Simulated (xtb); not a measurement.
C3H12BN, charge -1, doublet, at the geometry of the source list (a state made from the parent by changing its charge; the spin is typed, not shown lowest); xtb 6.7.1 with GFN2-xTB with ALPB(water).

Input for xtb:
```
$ xtb mol.xyz --gfn 2 --chrg -1 --uhf 1 --alpb water --json

# file mol.xyz
17

B      0.73750000     1.03520000     0.98470000
H      1.90450000     0.92400000     0.77220000
H      0.32390000     2.11630000     0.70250000
H      0.44290000     0.70950000     2.09220000
C      0.28370000     0.31700000    -1.41040000
N     -0.02000000    -0.02810000    -0.02680000
C     -1.46080000     0.04080000     0.18640000
C      0.44840000    -1.38070000     0.25100000
H     -0.19710000    -0.37960000    -2.10670000
H      1.36090000     0.29130000    -1.56150000
H     -0.06310000     1.32760000    -1.61550000
H     -1.68590000    -0.21350000     1.22000000
H     -1.99290000    -0.64740000    -0.48030000
H     -1.80510000     1.05680000     0.00480000
H     -0.04610000    -2.11190000    -0.39860000
H      1.52390000    -1.43000000     0.09490000
H      0.24530000    -1.62730000     1.29110000
```

The log (banner, timings and long lists left out):

```
   ID    Z sym.   atoms
    1    5 B      1
    2    1 H      2-4, 9-17
    3    6 C      5, 7, 8
    4    7 N      6

           -------------------------------------------------
          |                Calculation Setup                |
           -------------------------------------------------

           -------------------------------------------------
          |                 G F N 2 - x T B                 |
           -------------------------------------------------

      * Solvation model:               ALPB
        Solvent                        water
        Parameter file                 internal GFN2-xTB/ALPB
        Dielectric constant                8.0200E+01
        Reference state                gsolv [1 M gas/solution]
        Free energy shift                  1.0808E-03 Eh       6.7819E-01 kcal/mol
        Temperature                        2.9815E+02 K
        Density                            1.0000E+00 kg/L
        Solvent mass                       1.8000E+01 g/mol
        Interaction kernel             P16
        Born radius scaling (c1)           1.4744E+00
        Born radii integrator          GBOBC
        Born offset                        0.0000E+00 a0       0.0000E+00 AA
        H-bond correction              true
        Ion screening                  false
        Surface tension                    1.0000E-05 Eh       1.5569E+01 dyn/cm
        Grid points                               230 per atom

          ...................................................
          :                      SETUP                      :
          :.................................................:
          :  # basis functions                  32          :
          :  # atomic orbitals                  32          :
          :  # shells                           22          :
          :  # electrons                        33          :
          :  max. iterations                   250          :
          :  Hamiltonian                  GFN2-xTB          :
          :  restarted?                      false          :
          :  GBSA solvation                   true          :
          :  PC potential                    false          :
          :  electronic temp.          300.0000000     K    :
          :  accuracy                    1.0000000          :
          :  -> integral cutoff          0.2500000E+02      :
          :  -> integral neglect         0.1000000E-07      :
          :  -> SCF convergence          0.1000000E-05 Eh   :
          :  -> wf. convergence          0.1000000E-03 e    :
          :  Broyden damping             0.4000000          :
          :  net charge                         -1          :
          :  unpaired electrons                  1          :
          ...................................................

 iter      E             dE          RMSdq      gap      omega  full diag
   1    -16.7230412 -0.167230E+02  0.609E+00    1.43       0.0  T
   2    -16.8736807 -0.150640E+00  0.405E+00    1.64       1.0  T
   3    -16.8669715  0.670926E-02  0.224E+00    1.67       1.0  T
   4    -16.8958400 -0.288685E-01  0.102E+00    1.47       1.0  T
   5    -16.9140175 -0.181776E-01  0.294E-01    1.50       1.0  T
   6    -16.9146162 -0.598626E-03  0.674E-02    1.47       1.0  T
   7    -16.9146454 -0.292622E-04  0.226E-02    1.47       1.1  T
   8    -16.9146449  0.501562E-06  0.114E-02    1.47       2.1  T
   9    -16.9146467 -0.174995E-05  0.497E-03    1.47       4.9  T
  10    -16.9146469 -0.209801E-06  0.155E-03    1.47      15.6  T
  11    -16.9146469 -0.448871E-07  0.245E-04    1.47      99.0  T
  12    -16.9146469 -0.419753E-10  0.756E-05    1.47     320.9  T

   *** convergence criteria satisfied after 12 iterations ***

         :::::::::::::::::::::::::::::::::::::::::::::::::::::
         ::                     SUMMARY                     ::
         :::::::::::::::::::::::::::::::::::::::::::::::::::::
         :: total energy             -16.698669840370 Eh    ::
         :: total w/o Gsasa/hb       -16.689415023378 Eh    ::
         :: gradient norm              0.284066391344 Eh/a0 ::
         :: HOMO-LUMO gap              1.468089695497 eV    ::
         ::.................................................::
         :: SCC energy               -16.914625452231 Eh    ::
         :: -> isotropic ES            0.169368937627 Eh    ::
         :: -> anisotropic ES          0.018112075121 Eh    ::
         :: -> anisotropic XC          0.009705362701 Eh    ::
         :: -> dispersion             -0.016304682536 Eh    ::
         :: -> Gsolv                  -0.106579857061 Eh    ::
         ::    -> Gelec               -0.097325040069 Eh    ::
         ::    -> Gsasa               -0.000988535416 Eh    ::
         ::    -> Ghb                 -0.009347041274 Eh    ::
         ::    -> Gshift               0.001080759698 Eh    ::
         :: repulsion energy           0.215955611861 Eh    ::
         :: add. restraining           0.000000000000 Eh    ::
         :: total charge              -1.000000000000 e     ::
         :::::::::::::::::::::::::::::::::::::::::::::::::::::

           -------------------------------------------------
          |                Property Printout                |
           -------------------------------------------------

    * Orbital Energies and Occupations

         #    Occupation            Energy/Eh            Energy/eV
      -------------------------------------------------------------
         1        2.0000           -0.6075879             -16.5333
       ...           ...                  ...                  ...
         5        2.0000           -0.5015135             -13.6469
         6        2.0000           -0.4957652             -13.4905
         7        2.0000           -0.4957598             -13.4903
         8        2.0000           -0.4509874             -12.2720
         9        2.0000           -0.4509697             -12.2715
        10        2.0000           -0.4455377             -12.1237
        11        2.0000           -0.4338665             -11.8061
        12        2.0000           -0.4286775             -11.6649
        13        2.0000           -0.4286647             -11.6646
        14        2.0000           -0.3707093             -10.0875
        15        2.0000           -0.3706939             -10.0871
        16        2.0000           -0.3635142              -9.8917
        17        1.0000            0.0497060               1.3526 (HOMO)
        18                          0.1036573               2.8207 (LUMO)
        19                          0.1167825               3.1778
        20                          0.1168838               3.1806
        21                          0.1419685               3.8632
        22                          0.1996679               5.4332
        23                          0.1997111               5.4344
        24                          0.2333172               6.3489
        25                          0.2333591               6.3500
        26                          0.2528671               6.8809
        27                          0.2697638               7.3406
        28                          0.2797470               7.6123
       ...                                ...                  ...
        32                          0.4687450              12.7552
      -------------------------------------------------------------
                  HL-Gap            0.0539513 Eh            1.4681 eV
             Fermi-level           -0.0401112 Eh           -1.0915 eV

     #   Z          covCN         q      C6AA      α(0)
     1   5 B        3.608     0.263    17.902     6.930
     2   1 H        0.931    -0.335    29.764     8.531
     3   1 H        0.931    -0.336    29.795     8.535
     4   1 H        0.931    -0.336    29.794     8.535
     5   6 C        3.726    -0.039    21.376     6.601
     6   7 N        3.527    -0.187    25.041     7.432
     7   6 C        3.726    -0.039    21.378     6.602
     8   6 C        3.726    -0.039    21.378     6.602
     9   1 H        0.924     0.002     3.023     2.719
    10   1 H        0.925     0.007     2.942     2.682
    11   1 H        0.925     0.007     2.940     2.681
    12   1 H        0.925     0.007     2.941     2.682
    13   1 H        0.924     0.002     3.024     2.720
    14   1 H        0.925     0.007     2.943     2.683
    15   1 H        0.924     0.002     3.024     2.720
    16   1 H        0.925     0.007     2.941     2.682
    17   1 H        0.925     0.007     2.943     2.683

 Mol. C6AA /au·bohr⁶  :       3013.925307
 Mol. C8AA /au·bohr⁸  :      55334.108911
 Mol. α(0) /au        :         84.018522

Wiberg/Mayer (AO) data.
largest (>0.10) Wiberg bond orders for each atom

 ---------------------------------------------------------------------------
     #   Z sym  total        # sym  WBO       # sym  WBO       # sym  WBO
 ---------------------------------------------------------------------------
     1   5 B    3.508 --     2 H    0.874     3 H    0.874     4 H    0.874
                             6 N    0.660
     2   1 H    0.888 --     1 B    0.874
     3   1 H    0.887 --     1 B    0.874
     4   1 H    0.887 --     1 B    0.874
     5   6 C    3.985 --    11 H    0.986    10 H    0.985     9 H    0.981
                             6 N    0.876
     6   7 N    3.309 --     5 C    0.876     7 C    0.875     8 C    0.875
                             1 B    0.660
     7   6 C    3.985 --    12 H    0.986    14 H    0.986    13 H    0.981
                             6 N    0.875
     8   6 C    3.985 --    16 H    0.986    17 H    0.985    15 H    0.981
                             6 N    0.875
     9   1 H    1.000 --     5 C    0.981
    10   1 H    1.000 --     5 C    0.985
    11   1 H    1.000 --     5 C    0.986
    12   1 H    1.000 --     7 C    0.986
    13   1 H    1.000 --     7 C    0.981
    14   1 H    1.000 --     7 C    0.986
    15   1 H    1.000 --     8 C    0.981
    16   1 H    1.000 --     8 C    0.986
    17   1 H    1.000 --     8 C    0.985
 ---------------------------------------------------------------------------

Topologies differ in total number of bonds
Writing topology from bond orders to xtbtopo.mol

molecular dipole:
                 x           y           z       tot (Debye)
 q only:       -1.279      -1.796      -1.709
   full:       -1.331      -1.869      -1.779       7.379
molecular quadrupole (traceless):
                xx          xy          yy          xz          yz          zz
 q only:        1.617      -3.883      -1.070      -3.694      -5.186      -0.547
  q+dip:        1.711      -4.110      -1.132      -3.911      -5.489      -0.579
   full:        1.691      -4.062      -1.119      -3.865      -5.425      -0.572

           -------------------------------------------------
          | TOTAL ENERGY              -16.698669840370 Eh   |
          | GRADIENT NORM               0.284066391344 Eh/α |
          | HOMO-LUMO GAP               1.468089695497 eV   |
           -------------------------------------------------

normal termination of xtb
```
